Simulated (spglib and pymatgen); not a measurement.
ReH$_{8}$(I$_{3}$N)$_{2}$: a form to analyse

A powder of ReH8(I3N)2 is tetragonal.

Simulated powder pattern, Cu Kα, λ = 1.54184 Å (kinematic, ideal powder, no thermal factors, no anomalous dispersion; the 18 strongest lines at most, above 1 %, up to 2θ = 90°):

```csv
2θ (°),I/Imax (%)
13.35,100
14.55,55
15.85,70
25.18,26
26.24,25
26.89,86
29.20,35
29.35,56
32.01,69
33.53,20
35.91,39
38.70,18
43.98,51
45.90,17
47.03,32
49.85,21
55.42,17
76.97,18
```

Problem. Assign Miller indices and find the cell.

Solution. Centring P, a = b = 7.909 Å, c = 12.173 Å, α = β = γ = 90.00°. Lines: 13.35° (101), 14.55° (002), 15.85° (110), 25.18° (210), 26.24° (211), 26.89° (202), 29.20° (212), 29.35° (004), 32.01° (220), 33.53° (114), 35.91° (310), 38.70° (105), 43.98° (224), 45.90° (400), 47.03° (314), 49.85° (412), 55.42° (404), 76.97° (534). The structure behind the pattern has space group P4/mnc (No. 128); the lines alone need not fix it.

Coordinates from mp-849260 of the Materials Project (computed, not measured). Worked out with spglib and pymatgen to 0.01 Å.
